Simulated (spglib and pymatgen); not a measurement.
# Nb2CoO6: a form to analyse

Space group Pbcn (No. 60); a = 14.066 Å, b = 5.722 Å, c = 5.019 Å, α = β = γ = 90.00°

```json
[
 {"atom": "Nb", "site": "8d", "symmetry": "1", "x": "0.3420", "y": "0.1815", "z": "0.2471"},
 {"atom": "Co", "site": "4c", "symmetry": ".2.", "x": "0.0000", "y": "0.1448", "z": "0.2500"},
 {"atom": "O", "site": "8d", "symmetry": "1", "x": "0.0928", "y": "0.3869", "z": "0.4196"},
 {"atom": "O", "site": "8d", "symmetry": "1", "x": "0.5754", "y": "0.3778", "z": "0.0693"},
 {"atom": "O", "site": "8d", "symmetry": "1", "x": "0.2446", "y": "0.3833", "z": "0.0815"}
]
```

Task: Compute the powder pattern for Co Kα radiation (λ = 1.79026 Å).

Result: Simulated powder pattern, Co Kα, λ = 1.79026 Å (kinematic, ideal powder, no thermal factors, no anomalous dispersion; the 30 strongest lines at most, above 1 %, up to 2θ = 90°):

```csv
2θ (°),d (Å),I/Imax (%),hkl
28.44,3.644,7.7,(111)
28.58,3.627,31,(310)
29.49,3.516,3.9,(400)
35.46,2.940,100,(311)
36.46,2.861,8.4,(020)
41.79,2.510,13,(002)
42.21,2.486,17,(021)
44.90,2.344,6.2,(600)
47.57,2.219,2.2,(420)
47.73,2.213,2.7,(302)
48.11,2.196,6.3,(321)
51.41,2.064,9.2,(312)
51.98,2.043,1.5,(402)
56.65,1.887,5.8,(022)
59.16,1.813,4.9,(620)
60.62,1.774,3.5,(711)
60.80,1.769,1.4,(131)
60.88,1.767,13,(330)
63.00,1.713,17,(602)
63.32,1.705,22,(621)
65.15,1.662,1.8,(422)
72.20,1.519,14,(313)
75.04,1.470,4.1,(622)
76.57,1.445,13,(332)
76.60,1.444,9.1,(023)
76.62,1.444,10,(911)
77.47,1.431,1.4,(040)
81.18,1.376,5.1,(041)
87.68,1.292,2.4,(912)
88.64,1.281,1.7,(441)
```

Structure: Materials Project mp-504552, relaxed with DFT. (spglib and pymatgen; tolerance 0.01 Å.)
